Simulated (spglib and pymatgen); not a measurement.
Total pair distribution g(r) of the ideal crystal, all pairs weighted alike, broadened by a Gaussian of σ = 0.08 Å:

```
r (Å) | g(r)
      1.6 |  0.00
      1.7 |  0.04
      1.8 | ##### 0.69
      1.9 | ######################### 3.22
      2.0 | ############################## 3.78
      2.1 | ######### 1.12
      2.2 | # 0.08
      2.3 |  0.00
      2.4 |  0.00
      2.5 |  0.03
      2.6 | #### 0.55
      2.7 | ###################### 2.73
      2.8 | ############################## 3.80
      2.9 | ############# 1.60
      3.0 | ## 0.20
      3.1 |  0.04
      3.2 | ### 0.34
      3.3 | ###### 0.77
      3.4 | ### 0.39
      3.5 | # 0.07
      3.6 | #### 0.45
      3.7 | ################## 2.24
      3.8 | ####################### 2.92
      3.9 | ########### 1.43
      4.0 | #### 0.55
      4.1 | # 0.13
      4.2 | # 0.12
      4.3 | ##### 0.67
      4.4 | ######## 1.04
      4.5 | ############# 1.67
      4.6 | ###################### 2.81
      4.7 | ############## 1.79
      4.8 | ### 0.42
      4.9 |  0.03
      5.0 |  0.00
      5.1 |  0.03
      5.2 | ### 0.36
      5.3 | ########## 1.28
      5.4 | ############# 1.59
      5.5 | ########### 1.38
      5.6 | ############# 1.70
      5.7 | ######## 0.98
      5.8 | ### 0.34
      5.9 | #### 0.48
      6.0 | ## 0.28
```

Task: To which candidate does the pair distribution belong?
A) CsTaWO6, Imma (No. 74), a = 7.4314 Å, b = 7.4552 Å, c = 10.5442 Å, α = β = γ = 90.00°
B) CsSm(WO4)2, C2/c (No. 15), a = 11.0084 Å, b = 10.9042 Å, c = 7.5950 Å, α = γ = 90.00°, β = 129.74°
C) CsLa(WO4)2, C2/c (No. 15), a = 11.0833 Å, b = 11.0990 Å, c = 7.6999 Å, α = γ = 90.00°, β = 129.85°

Result: A, CsTaWO6, Imma (No. 74), a = 7.4314 Å, b = 7.4552 Å, c = 10.5442 Å, α = β = γ = 90.00°

Other candidates: CsLa(WO4)2, DFT-relaxed, Materials Project mp-1213173; CsSm(WO4)2, DFT-relaxed, Materials Project mp-1213147.

Coordinates from mp-1225854 of the Materials Project (computed, not measured). By spglib and pymatgen, symprec 0.01 Å.
